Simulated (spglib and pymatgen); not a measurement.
Film: Ba(MnP)2, I4/mmm (No. 139), a = b = 3.7853 Å, c = 13.1995 Å, α = β = γ = 90.00°.

Substrate: SrTiO3, Pm-3m (No. 221), a = b = c = 3.9127 Å, α = β = γ = 90.00°; face (110).

Q: Find a small coincidence cell for low-index faces of Ba(MnP)2 on SrTiO3 (110), and its misfit.

A: Several could match; the one computed here: lattice matching after Zur and McGill, cells up to 250 Å², about 3 % in length and 1 % in angle, strain as put on the film; geometry alone, chemistry at the interface ignored.

```tsv
film face	film meshes	substrate meshes	area (Å²)	side 1 (Å)	side 2 (Å)	angle (°)	strain 1 (%)	strain 2 (%)
(001)	17	11	238.2	11.74	20.33	86.3	-1.9	-0.3
(100)	none	–	–	–	–	–	–	–
(110)	none	–	–	–	–	–	–	–
(101)	none	–	–	–	–	–	–	–
```

SrTiO3: Structure: Materials Project mp-5229, relaxed with DFT.

Coordinates from mp-19857 of the Materials Project (computed, not measured). Worked out with spglib and pymatgen to 0.01 Å.
